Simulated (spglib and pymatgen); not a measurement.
# CdAg$_{3}$ in Pm-3m

Space group Pm-3m (No. 221); a = b = c = 4.1594 Å, α = β = γ = 90.00°

```tsv
atom	site	symmetry	x	y	z
Cd	1a	m-3m	0.0000	0.0000	0.0000
Ag	3c	4/mm.m	0.0000	0.5000	0.5000
```

Do the factor-group analysis of the Γ-point phonons.

Point group m-3m, 4 atoms in the primitive cell, 12 modes. Γ = 3T1u + T2u. Acoustic: T1u. IR active: 2T1u. Raman active: none. Silent: T2u. (Labels as in phonopy's character tables, standard setting.)

Structure: Materials Project mp-1183627, relaxed with DFT. Worked out with spglib and pymatgen to 0.01 Å.
